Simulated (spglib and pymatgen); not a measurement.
NaZrCuSe$_{3}$ in Pnma

Space group Pnma (No. 62); a = 13.561 Å, b = 3.849 Å, c = 10.328 Å, α = β = γ = 90.00°

```csv
atom,site,symmetry,x,y,z
Na,4c,.m.,0.2285,0.2500,0.0444
Zr,4c,.m.,0.0104,0.2500,0.3218
Cu,4c,.m.,0.0081,0.7500,0.0910
Se,4c,.m.,0.1037,0.2500,0.5644
Se,4c,.m.,0.3957,0.2500,0.3821
Se,4c,.m.,0.1378,0.7500,0.2516
```

**Question.** Expand the sites to the full conventional cell.

**Answer.** 24 atoms, in fractional coordinates:

```
atom       x       y       z
----  ------  ------  ------
Na    0.2285  0.2500  0.0444
Na    0.2715  0.7500  0.5444
Na    0.7285  0.2500  0.4556
Na    0.7715  0.7500  0.9556
Zr    0.0104  0.2500  0.3218
Zr    0.4896  0.7500  0.8218
Zr    0.5104  0.2500  0.1782
Zr    0.9896  0.7500  0.6782
Cu    0.0081  0.7500  0.0910
Cu    0.4919  0.2500  0.5910
Cu    0.5081  0.7500  0.4090
Cu    0.9919  0.2500  0.9090
Se    0.1037  0.2500  0.5644
Se    0.3963  0.7500  0.0644
Se    0.6037  0.2500  0.9356
Se    0.8963  0.7500  0.4356
Se    0.1043  0.7500  0.8821
Se    0.3957  0.2500  0.3821
Se    0.6043  0.7500  0.6179
Se    0.8957  0.2500  0.1179
Se    0.1378  0.7500  0.2516
Se    0.3622  0.2500  0.7516
Se    0.6378  0.7500  0.2484
Se    0.8622  0.2500  0.7484
```

Structure: Materials Project mp-505172, relaxed with DFT. Analysis: spglib and pymatgen, 0.01 Å.
